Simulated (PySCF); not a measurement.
Gas-phase reaction: 3 GeHCl₃ + 2 GeH₃ ⇌ 5 GeHCl + 4 HCl

Energies from PySCF (xtb for GFN2), thermal terms from the rigid-rotor harmonic-oscillator model, ideal gas at 1 bar. † marks an energy on the PBE0/def2-TZVP geometry and frequencies; other levels use their own. CCSD(T) freezes the core. 6-31G* has spherical d functions here. Open shells (unrestricted): GeH₃ (multiplicity 2); the rest are closed-shell singlets. GFN2 has no spin-polarisation term. B3LYP is the form with VWN-RPA correlation. Ge: all electrons, no relativistic terms. GeH₃, GeHCl: computed as isolated molecules; such fragments, hydroxides, amides, oligomers or adducts are transient or little studied in the gas. CCSD(T) isn't extrapolated to the basis-set limit; its ΔH°(298 K) is 571.4 kJ in def2-SVP and 584.6 kJ in def2-TZVPP. The harmonic model lacks anharmonicity and excited electronic states, which grow with temperature; levels with a mode under 35 cm⁻¹ are left out.

| level | ΔE electronic, kJ | ΔH°(298 K), kJ | ΔS°(298 K), J/K | ΔG°(1200 K), kJ |
|---|---|---|---|---|
| B3LYP/6-31G* | 471 | 448 | 619 | -278 |
| CCSD(T)/def2-SVP† | 596 | 571 | 621 | -156 |
| GFN2-xTB | 135 | 108 | 600 | -593 |
| HF/def2-TZVP† | 621 | 597 | 621 | -131 |
| PBE/def2-SVP | 556 | 532 | 616 | -189 |
| PBE/def2-TZVP† | 516 | 492 | 621 | -236 |
| LDA/def2-TZVP† | 655 | 631 | 621 | -97 |
ΔH° is lowest at GFN2-xTB and highest at LDA/def2-TZVP†. No reference value is set beside these.
